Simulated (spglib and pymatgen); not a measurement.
## Rb₂RhF₆: a form to analyse

A powder of Rb$_{2}$RhF$_{6}$ is trigonal.

Simulated powder pattern, Cu Kα1, λ = 1.54056 Å (kinematic, ideal powder, no thermal factors, no anomalous dispersion; the 18 strongest lines at most, above 1 %, up to 2θ = 90°):

| 2θ (°) | I/Imax (%) |
|---|---|
| 17.32 | 10 |
| 18.60 | 7.9 |
| 25.52 | 100 |
| 30.24 | 60 |
| 39.97 | 70 |
| 41.77 | 26 |
| 50.92 | 26 |
| 52.43 | 24 |
| 53.71 | 12 |
| 61.72 | 20 |
| 62.88 | 17 |
| 66.79 | 12 |
| 69.00 | 12 |
| 77.16 | 8.2 |
| 78.37 | 8.5 |
| 82.99 | 6.6 |
| 85.05 | 7.6 |
| 87.26 | 6.5 |

Assign Miller indices and find the cell.

Centring P, a = b = 5.9070 Å, c = 4.7674 Å, α = β = 90.00°, γ = 120.00°. Lines: 17.32° (1 0 -1 0), 18.60° (0001), 25.52° (1 0 -1 1)+(0 1 -1 1), 30.24° (1 1 -2 0), 39.97° (0 2 -2 1)+(2 0 -2 1), 41.77° (0 1 -1 2)+(1 0 -1 2), 50.92° (2 1 -3 1)+(1 2 -3 1), 52.43° (2 0 -2 2)+(0 2 -2 2), 53.71° (3 0 -3 0), 61.72° (1 2 -3 2)+(2 1 -3 2), 62.88° (2 2 -4 0), 66.79° (1 1 -2 3), 69.00° (1 3 -4 1)+(3 1 -4 1), 77.16° (4 0 -4 1)+(0 4 -4 1), 78.37° (3 1 -4 2)+(1 3 -4 2), 82.99° (3 0 -3 3)+(0 3 -3 3), 85.05° (3 2 -5 1), 87.26° (4 1 -5 0). The structure behind the pattern has space group P-3m1 (No. 164); the lines alone need not fix it.

Structure: Materials Project mp-22214, relaxed with DFT. Analysis: spglib and pymatgen, 0.01 Å.
